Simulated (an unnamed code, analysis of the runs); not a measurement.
# (C≡C)3 chain with acetylide ends, between Ag (111) faces with adatoms

Aim: how well does this molecule conduct, and through which levels?

Program: the unnamed code. Level of theory: DFT PBE, plane waves, PAW; relaxation of a junction, electrodes held but for their tips, in the first sound run; inputs show where later runs differ. Results are calculated unless marked as measured.

Report form: the programs' logs are mostly left out.

## (1) Set-up

The cell holds 57 atoms: 47 Ag and 10 C. Its edges and angles: a = 8.803 Å, b = 8.803 Å, c = 30.466 Å, α = 90.0°, β = 90.0°, γ = 60.0°. Electrodes: Ag (111) 3x3 face with an adatom; the apex atoms were set 16.425 Å apart; the free molecule is C#CC#CC#CC#CC#C. Regions: lower lead, 28 atoms (28 Ag); bridge, 10 atoms (10 C); upper lead, 19 atoms (19 Ag). The structure is stacked along c, and the current runs across the ab planes.

## (2) Relaxing the junction

The bridge and the electrodes' tips relax, while 45 atoms stay at the lead's spacing, so that the ends still repeat as a lead.

input.yaml reads:

```yaml
crystal:
  lattice:
    - [8.8034794258, 0.0, 0.0]
    - [4.4017397129, 7.6240368244, 0.0]
    - [0.0, 0.0, 30.4657240636]
  atoms:
    - { symbol: Ag, position: [0.833333333, 0.833333333, 0.0] }
    - { symbol: Ag, position: [0.833333333, 0.166666667, 0.0] }
    - { symbol: Ag, position: [0.833333333, 0.5, 0.0] }
    - { symbol: Ag, position: [0.166666667, 0.833333333, 0.0] }
    - { symbol: Ag, position: [0.166666667, 0.166666667, 0.0] }
    - { symbol: Ag, position: [0.166666667, 0.5, 0.0] }
    - { symbol: Ag, position: [0.5, 0.833333333, 0.0] }
    - { symbol: Ag, position: [0.5, 0.166666667, 0.0] }
[... 45 atom lines left out ...]
    - { symbol: Ag, position: [0.722222222, 0.055555556, 0.921354122] }
    - { symbol: Ag, position: [0.055555556, 0.388888889, 0.921354122] }
    - { symbol: Ag, position: [0.055555556, 0.722222222, 0.921354122] }
    - { symbol: Ag, position: [0.055555556, 0.055555556, 0.921354122] }
kpoints:
  mp_grid: { grid: [2, 2, 1] }
scf:
  occupations: { method: fermi_dirac, width: 0.1 }
hamiltonian:
  xc: pbe
relax:
  constraints:
    - { sites: [0, 1, 2, 3, 4, 5, 6, 7, 8, 9, 10, 11, 12, 13, 14, 15, 16, 17, 18, 19, 20, 21, 22, 23, 24, 25, 26, 39, 40, 41, 42, 43, 44, 45, 46, 47, 48, 49, 50, 51, 52, 53, 54, 55, 56] }
  f_tol: 0.05
  max_steps: 35
```

On the command line:

```sh
$ dft run input.yaml --threads 4 --pin off --max-ram 16384MiB --backend cpu --events-out ev --progress --plain --runs-dir out
```

It took 4.6 min on 4 threads of Arm Neoverse V2, shared host; peak memory 8.1 GiB.

The steps of the relaxation:

```
step  energy less that of the first step (eV)  largest force component (eV/Å)
   1                                   0.0000                          8.5532
   2                                  -2.2961                          4.3249
   3                                  -2.6748                          2.3964
   4                                  -2.8454                          0.7053
   5                                  -2.8939                          0.1858
   6                                  -2.8950                          0.0289
```

Forces are held to the 12 operations that the run works with; a distortion that breaks them can't arise in this run.

The atoms that moved most (Å):

```csv
atom,dx,dy,dz,length
C30,0.000,0.000,0.316,0.316
C37,0.000,0.000,-0.316,0.316
Ag28,0.000,0.000,0.272,0.272
Ag39,0.000,0.000,-0.272,0.272
C29,0.000,0.000,0.256,0.256
C38,0.000,0.000,-0.256,0.256
C32,0.000,0.000,0.179,0.179
C35,0.000,0.000,-0.179,0.179
```

Numbers from this step:

```
energy at zero smearing : -359244.3548 eV
```

The largest force component on a free atom ends at 0.029 eV/Å, under the limit of 0.05. The apex atoms end 15.88 Å apart, and their nearest bridge atoms lie at 2.12 Å (Ag–C) and 2.12 Å (Ag–C).

## (3) Transmission between the leads

This step: DFT PBE, plane waves, PAW; transmission of a junction between electrodes (unnamed code).

The cell is now read as a scatterer between two semi-infinite leads, named by two sites one period apart. The scattering states in its self-consistent potential are matched to the leads' states at each energy. A mesh across the current samples the surface zone of the faces.

input.yaml reads:

```yaml
crystal:
  lattice:
    - [8.8034794258, 0.0, 0.0]
    - [4.4017397129, 7.6240368244, 0.0]
    - [0.0, 0.0, 30.4657240636]
  atoms:
    - { symbol: Ag, position: [0.8333333333, 0.8333333333, 0.0] }
    - { symbol: Ag, position: [0.833333333, 0.166666667, 0.0] }
    - { symbol: Ag, position: [0.833333333, 0.5, 0.0] }
    - { symbol: Ag, position: [0.166666667, 0.833333333, 0.0] }
    - { symbol: Ag, position: [0.1666666667, 0.1666666667, 0.0] }
    - { symbol: Ag, position: [0.166666667, 0.5, 0.0] }
    - { symbol: Ag, position: [0.5, 0.833333333, 0.0] }
    - { symbol: Ag, position: [0.5, 0.166666667, 0.0] }
[... 45 atom lines left out ...]
    - { symbol: Ag, position: [0.722222222, 0.055555556, 0.921354122] }
    - { symbol: Ag, position: [0.0555555557, 0.3888888887, 0.921354122] }
    - { symbol: Ag, position: [0.055555556, 0.722222222, 0.921354122] }
    - { symbol: Ag, position: [0.0555555557, 0.0555555557, 0.921354122] }
kpoints:
  mp_grid: { grid: [4, 4, 1] }
scf:
  occupations: { method: fermi_dirac, width: 0.1 }
hamiltonian:
  xc: pbe
output:
  transmission:
    leads: [[48, 8]]
    e_range: [-1.26, 1.26]
    de: 0.035
    kmesh: [4, 4]
  dos: { projected: true, e_range: [-5, 4] }
  write_potential: true
  write_density: true
  volumetric_format: npy
  elf: true
```

Run time: 46 min. Hardware: 4 threads; peak memory 11 GiB.

This step gave:

| Item | Value |
| --- | --- |
| energy at zero smearing | -359246.1290 eV |
| transmission at the energy nearest the Fermi level, one spin | 0.01374 |
| step of the lead's Hamiltonian | 71.1 meV |
| conductance of the junction | 0.01907 G₀ |
| conductance of the bulk lead, a 3×3 cell, mean over the mesh | 7.672 G₀ |
| channels of the bulk lead, one spin, mean over the mesh | 7.688 |

The transmission, one spin by energy, zero at the Fermi level:

energy (eV), log10 transmission, one spin and a bar from the least value:
```
   -1.190       -2.4 ####
   -1.085       -2.6 ##
   -1.015       -2.7 #
   -0.910       -2.8 
   -0.805       -2.8 
   -0.700       -2.7 #
   -0.595       -2.6 ##
   -0.490       -2.4 ####
   -0.385       -2.0 ########
   -0.315       -1.6 ############
   -0.210       -0.3 ##########################
   -0.175        0.1 ##############################
   -0.105       -1.2 #################
    0.000       -1.9 ##########
    0.105       -2.2 ######
    0.210       -2.4 ####
    0.315       -2.5 ###
    0.385       -2.5 ###
    0.490       -2.7 #
    0.595       -2.7 
    0.700       -2.7 
    0.805       -2.7 #
    0.910       -2.7 #
    1.015       -2.6 ##
    1.085       -2.5 ###
    1.190       -2.3 #####
```

Table of open channels of the lead, one spin by energy, zero at the Fermi level:

```csv
energy (eV),"open channels of the lead, one spin"
-1.26,5.69
-1.19,5.69
-1.08,5.69
-1.01,5.69
-0.91,5.69
-0.84,5.69
-0.73,5.69
-0.67,5.69
-0.56,5.69
-0.49,6.06
-0.39,6.81
-0.32,7.56
-0.21,7.69
-0.14,7.69
-0.04,7.69
0.00,7.69
0.04,7.69
0.14,7.69
0.21,7.69
0.32,7.31
0.39,7.31
0.49,7.31
0.56,7.31
0.67,7.31
0.73,7.31
0.84,7.31
0.91,7.31
1.01,7.31
1.08,7.31
1.19,7.31
1.26,8.06
```

The planar mean of the electrostatic potential energy, less the Fermi level by z:

z (Å), planar mean of the electrostatic potential energy, less the Fermi level (eV) and a bar from the least value:
```
        0      -12.0 
        1        0.4 ######################
        2       -9.0 #####
        3       -5.6 ###########
        4       -2.3 #################
        5      -11.0 ##
        6        2.5 #########################
        7        3.0 ##########################
        8        4.2 ############################
        9        4.8 #############################
       10        5.2 ##############################
       11        4.7 #############################
       12        4.3 #############################
       13        4.7 #############################
       14        5.1 ##############################
       15        4.9 ##############################
       16        4.4 #############################
       17        4.5 #############################
       18        5.0 ##############################
       19        5.1 ##############################
       20        4.6 #############################
       21        4.3 ############################
       22        5.1 ##############################
       23        3.2 ##########################
       24        3.5 ###########################
       25       -4.1 ##############
       26       -9.7 ####
       27        0.7 ######################
       28      -11.9 
       29       -0.4 ####################
       30       -7.8 #######
```

Projected DOS an atom over height of the atomic layer and energy from the Fermi level.  broadened by a Gaussian of 0.15 eV, since few k-points sample the long cell.

Values in states/eV, 12 rows by 16 columns, each cell a mean:
```
0.2 0.2 0.2 0.1 0.1 0.0 0.0 0.0 0.0 0.0 0.0 0.0 0.1 0.1 0.2 0.2
0.1 0.1 0.2 0.2 0.0 0.0 0.0 0.0 0.0 0.0 0.0 0.0 0.1 0.2 0.2 0.1
0.2 0.2 0.2 0.3 0.4 0.2 0.3 0.2 0.2 0.2 0.3 0.2 0.4 0.2 0.3 0.2
0.3 0.2 0.3 0.4 0.7 0.3 0.4 0.4 0.4 0.4 0.4 0.3 0.7 0.3 0.3 0.2
0.2 0.2 0.2 0.1 0.2 0.1 0.1 0.1 0.1 0.1 0.1 0.1 0.2 0.1 0.2 0.2
0.2 0.2 0.5 1.4 1.3 0.6 0.4 0.6 0.3 0.6 0.3 0.7 1.3 1.3 0.4 0.2
0.2 0.2 0.4 1.2 0.4 0.1 0.1 0.1 0.1 0.1 0.1 0.1 0.4 1.3 0.3 0.2
1.1 0.9 1.4 2.2 0.5 0.8 0.3 0.4 0.7 0.3 0.4 0.8 0.4 2.3 1.3 0.9
3.2 3.4 4.5 6.3 0.4 0.3 0.2 0.2 0.3 0.2 0.2 0.3 0.4 6.8 4.3 3.4
3.3 2.9 3.9 2.1 0.5 0.8 1.0 0.5 0.2 0.5 1.0 0.8 0.5 2.2 4.0 2.8
3.4 3.4 3.4 0.7 0.3 0.4 0.7 0.9 0.9 0.9 0.7 0.4 0.3 0.8 3.6 3.3
3.1 2.9 2.5 0.7 0.4 0.2 0.3 0.5 0.5 0.5 0.3 0.2 0.5 0.7 2.6 2.9
```
Columns: height of the atomic layer (Å) from 0 to 28.1 (not evenly spaced); rows upwards: energy from the Fermi level (eV) from -4.97 to 1.47.

Electrostatic potential energy in the ca plane at fractional y = 0.500, with atoms of Ag and C within 0.2 Å of it. With pseudopotentials it is smooth inside the atoms' cores, unlike the true potential.

Values in eV, 13 rows by 16 columns, each cell a mean:
```
 10  10  10  10  10  10  10   9   9   9   6  -4   2   0  -3   4
 10  10  10  10  10  10  10   9   9   9   8   5   6   6   5  -5
 10  10  10  10  10  10  10  10   9   9   8   5   6   6   5  -6
 10  10  10  10  10  10  10  10   9   8   7  -3   2   0  -3   4
  8   8   8   8   8   8   9   8   7   4   5  -8   0  -2  -6   5
-13 -11 -11 -14 -15 -11 -11  -9  -7 -21   3   3   5   5   3  -2
-32 -32 -31 -34 -34 -30 -32 -26 -16 -32   0   6   7   6   6  -7
 -3  -2  -2  -4  -4  -2  -1  -1  -2 -13   4   1   4   3   1   1
  9   9   9   9   9   9   9   9   8   6   6  -9   0  -3  -7   5
 10  10  10  10  10  10  10  10   9   8   7   0   4   3   1   1
 10  10  10  10  10  10  10   9   9   9   8   6   7   6   6  -7
 10  10  10  10  10  10  10   9   9   9   7   4   5   5   3  -2
 10  10  10  10  10  10  10   9   9   9   6  -7   0  -2  -6   5
```
Columns run along c (16.0 Å, from fractional 0.46 to 0.99 of the cell; values clipped at the 3rd and 97th percentile), rows up along a (8.8 Å). Atoms in or near the plane, at fractional coordinates: C at (0.48, 0.50), C at (0.52, 0.50), C at (0.56, 0.50), C at (0.61, 0.50), C at (0.65, 0.50), C at (0.69, 0.50), Ag at (0.76, 0.50).

ELF in the ca plane at fractional y = 0.500, with atoms of Ag and C within 0.2 Å of it. It is the smooth field of the valence electrons, not physical close to the nuclei.

Ten even steps from '0' (0.00) to '9' (0.87), each cell a mean:
```
21112333212233211100000000000000000000000000
42112222111222211000000000000000000000000000
64212211111112111000000000000000000000000000
85222211111122211000000000000000000000000000
75212211111122211000000000000000000000000000
53211221111222211000000000000000000000000000
22112232111233221100000111111000011100001100
11112343212343221111111233333211233321123322
21112333212233221122222566666544566654456655
42112222111222221244423787888777788877778887
64212211111112221367633985896698589669858966
85222211111122222479843971782497179339716932
75212211111122221468743983894597379449737954
53211221111122221256533897897788789778878987
22112232111233221123322677777666677766667776
11112343212343221112212344454322345433334443
21112333212233221111111122222100112110011111
42112222111222211100000000000000000000000000
64212111111112211000000000000000000000000000
85222211111122211000000000000000000000000000
75212211111122211000000000000000000000000000
53211221111222211000000000000000000000000000
22112232112233211100000000000000000000000000
11112343212343221100000000000000000000000000
```
Columns run along c (16.0 Å, from fractional 0.01 to 0.54 of the cell), rows up along a (8.8 Å). Atoms in or near the plane, at fractional coordinates: Ag at (0.24, 0.50), C at (0.31, 0.50), C at (0.35, 0.50), C at (0.39, 0.50), C at (0.44, 0.50), C at (0.48, 0.50), C at (0.52, 0.50).

Valence density in the ca plane at fractional y = 0.500, with atoms of Ag and C within 0.2 Å of it. It is the smooth field of the valence electrons, not physical close to the nuclei.

Ten steps, logarithmic in the rise over the least value, from '0' (0 e/Å³) to '9' (18 e/Å³), each cell a mean:
```
21112443212343210000000000000000000000000000
43111222111222100000000000000000000000000000
85211111101111100000000000000000000000000000
96311111000111000000000000000000000000000000
86311111101111100000000000000000000000000000
64211221111122100000000000000000000000000000
32112332111233210000000000000000000000000000
11112443212344210000000000000000000000000000
21112443212343211112110011111111111111111111
43111222111222111245421222222222222222222222
85211111101111112478752344444444444444444444
96311111000111112589963455555555555555555555
86311111100111112589863344555455455555545554
64211221111122111367642233333333333333333333
32112332111233211123211111111111111111111111
11112443212344210011000000000000000000000000
21112443212343210000000000000000000000000000
43111222111222110000000000000000000000000000
85211111101111100000000000000000000000000000
96311111000111000000000000000000000000000000
86311111101111100000000000000000000000000000
64211221111122100000000000000000000000000000
32112332111233210000000000000000000000000000
11112443212344210000000000000000000000000000
```
Columns run along c (16.0 Å, from fractional 0.01 to 0.54 of the cell), rows up along a (8.8 Å). Atoms in or near the plane, at fractional coordinates: Ag at (0.24, 0.50), C at (0.31, 0.50), C at (0.35, 0.50), C at (0.39, 0.50), C at (0.44, 0.50), C at (0.48, 0.50), C at (0.52, 0.50).

By hand: the program gives 2.2015 × 10^12 S/m² over the cell's cross-section of 67.12 Å² = 6.712 × 10^-19 m², so one cell conducts 1.478 × 10^-6 S. Divided by G0 = 2e²/h = 7.748 × 10^-5 S this is 0.0191 G0, a resistance of 677 kΩ.

The conductance is 0.0191 G₀; the transmission at the nearest energy alone would give 0.0137 G₀, so T(E) varies within the thermal window. The value hangs on where a semilocal functional puts the molecule's levels, which is known only roughly. The lead's Hamiltonian steps by 71.1 meV, which the program calls too much for a lead. The largest term of the program's error estimate is over 1000 %, from the steps of its leads' Hamiltonians or their offsets.

## (4) Landauer integrals

This step: Landauer integrals over the computed T(E), interpolated linearly between its energies (analysis of the runs above).

Conductance and thermopower are moments of T(E) over the thermal window; sliding the window along E stands for a gate that leaves T(E) rigid.

Numbers from this step:

```yaml
conductance_at_300_k_interpolated_from_t_e: 0.01993 G₀
thermopower_at_300_k: 157.4 μV/K
lorenz_number_over_l0: 2.135
```

T(E) held rigid; rough near sharp steps of T(E). The conductance at 300 K by shift of the leads' level:

| shift of the leads' level (eV) | conductance at 300 K (G₀) |
| --- | --- |
| -0.900 | 0.00170 |
| -0.800 | 0.00172 |
| -0.750 | 0.00181 |
| -0.650 | 0.00223 |
| -0.550 | 0.00325 |
| -0.450 | 0.00643 |
| -0.400 | 0.0112 |
| -0.300 | 0.0779 |
| -0.200 | 0.540 |
| -0.150 | 0.463 |
| -0.050 | 0.0515 |
| 0.050 | 0.0106 |
| 0.150 | 0.00510 |
| 0.200 | 0.00405 |
| 0.300 | 0.00319 |
| 0.400 | 0.00273 |
| 0.450 | 0.00228 |
| 0.550 | 0.00187 |
| 0.650 | 0.00179 |
| 0.750 | 0.00184 |
| 0.800 | 0.00192 |
| 0.900 | 0.00218 |

(Continued in part 2 of 2.)

[Logs are printed without paths, hosts, clocks, repeated set-up lines and the standing remarks that a program may print on its own settings, such as how far it seeks lower states.]

[Hosts, paths, dates, database ids (printed as entryN), source tags and the programs' standing remarks are cut or masked in the printed files.]
